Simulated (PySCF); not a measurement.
Sn(Br)3(Et), SMILES C[CH2][Sn]([Br])([Br])[Br] (CAM-B3LYP/def2-SVP optimised geometry):

```
11

C     -1.155    -2.175    -1.713
C     -1.626    -0.727    -1.685
Sn    -0.863     0.365     0.000
Br     1.624     0.365     0.000
Br    -1.624     2.730     0.000
Br    -1.599    -0.672     2.138
H     -0.059    -2.247    -1.765
H     -1.488    -2.730    -0.824
H     -1.563    -2.691    -2.597
H     -2.720    -0.642    -1.617
H     -1.300    -0.161    -2.570
```

Calculation: CAM-B3LYP/def2-TZVP, def2 effective core potentials past Kr (PySCF 2.14.0).

Q: What are the frontier orbital energies and the dipole moment?

A: HOMO-2 -9.88 eV, HOMO-1 -9.75 eV, HOMO -9.62 eV, LUMO -1.54 eV, LUMO+1 0.61 eV; dipole moment 3.45 D.

On the same geometry PBE/def2-TZVP, def2 effective core potentials past Kr (PySCF) gives HOMO-2 -7.28 eV, HOMO-1 -7.18 eV, HOMO -7.13 eV, LUMO -3.29 eV, LUMO+1 -1.16 eV; dipole moment 3.40 D.
